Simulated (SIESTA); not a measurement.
A self-consistent single point of Ru (P-1, 2 atoms in the cell) with SIESTA.

Method: GGA RPBE, numerical atomic orbitals TZP, PseudoDojo PBE standard norm-conserving potentials (rewritten from UPF to PSML) (SIESTA).

```yaml
crystal:
  lattice:
    - [2.70783, 0.00000, 0.00000]
    - [-1.35391, 2.34505, 0.00000]
    - [0.00000, 0.00000, 4.26810]
  atoms:
    - { symbol: Ru, position: [0.33554, 0.66488, 0.24988] }
    - { symbol: Ru, position: [0.66446, 0.33511, 0.75012] }
```

Reference input (self-consistent single point, DFT, GGA PBE, numerical atomic orbitals TZP, PseudoDojo PBE standard norm-conserving potentials (rewritten from UPF to PSML)): XC.functional = GGA; XC.authors = PBE; potentials = PseudoDojo PBE standard; PAO.BasisSize = TZP; PAO.EnergyShift = 0.01 Ry; MeshCutoff = 350 Ry; kgrid.MonkhorstPack = 11 11 6; OccupationFunction = FD; ElectronicTemperature = 0.1 eV; MaxSCFIterations = 150; SCF.Mixer.Method = Pulay; SCF.Mixer.Weight = 0.25. This run's input differs from it in these lines:

```diff
@@ -22,3 +22,3 @@
 XC.functional                GGA
-XC.authors                   PBE
+XC.authors                   RPBE
 PAO.BasisSize                TZP
```

The program printed (abridged):

```
        iscf     Eharris(eV)        E_KS(eV)     FreeEng(eV)     dDmax    Ef(eV) dHmax(eV)
   scf:    1    -5476.524722    -5495.961669    -5496.014684  1.938697 -0.953703  8.589153
   scf:    2    -5502.088410    -5499.324108    -5499.381612  0.317512 -2.089948  4.242027
   scf:    3    -5500.852672    -5500.387123    -5500.447464  0.254067 -3.221306  0.078030
   scf:    4    -5500.387579    -5500.388210    -5500.448474  0.011993 -3.196632  0.112910
   scf:    5    -5500.388842    -5500.388589    -5500.448882  0.005414 -3.234635  0.026156
   scf:    6    -5500.388622    -5500.388609    -5500.448906  0.001225 -3.242696  0.006348
   scf:    7    -5500.388611    -5500.388610    -5500.448907  0.000424 -3.245389  0.001388
   scf:    8    -5500.388609    -5500.388610    -5500.448907  0.000075 -3.245778  0.000187
SCF Convergence by DM+H criterion
max |DM_out - DM_in|         :     0.0000749443
max |H_out - H_in|      (eV) :     0.0001871696
SCF cycle converged after 8 iterations

Using DM_out to compute the final energy and forces

siesta: E_KS(eV) =            -5500.3886

siesta: E_KS - E_eggbox =     -5500.3886

siesta: Atomic forces (eV/Ang):
     1   -0.129847    0.064103    0.018424
     2    0.129847   -0.064103   -0.018423
   Tot   -0.000000    0.000000    0.000000
   Max    0.129847
   Res    0.084279    sqrt( Sum f_i^2 / 3N )
   Max    0.129847    constrained

Stress tensor Voigt[x,y,z,yz,xz,xy] (kbar):      -81.05      -78.60     -123.86       -0.03        0.01        2.93
(Free)E + p*V (eV/cell)    -5498.8503
Target enthalpy (eV/cell)    -5500.4489

siesta: Program's energy decomposition (eV):
siesta: FreeEng =     -5500.448907

   [... lines left out ...]
siesta:    -0.050585    0.001830    0.000008
siesta:     0.001830   -0.049060   -0.000017
siesta:     0.000008   -0.000017   -0.077305

siesta: Cell volume =         27.102421 Ang**3

siesta: Pressure (static):
siesta:                Solid            Molecule  Units
siesta:           0.00064241          0.00061778  Ry/Bohr**3
siesta:           0.05898329          0.05672200  eV/Ang**3
siesta:          94.50165470         90.87866965  kBar
```

The run converged in 8 iterations. Against the reference run the pressure goes from 5.43 to 9.45 GPa and the largest force goes from 0.129 to 0.146 eV/Å. The full log also holds: “xc_check: WARNING: Pseudopotential generated with GGA PBE functional”.

The starting cell comes from a database of computed structures (which also holds hypothetical and non-ambient phases and stackings), without a prior relaxation at this level. Its atoms were displaced at random from the sites of space group no. 194. Spin polarisation is off. Values carry the incompleteness of an atom-centred basis. With a pressure of about 9 GPa the cell is away from its equilibrium volume at this level.
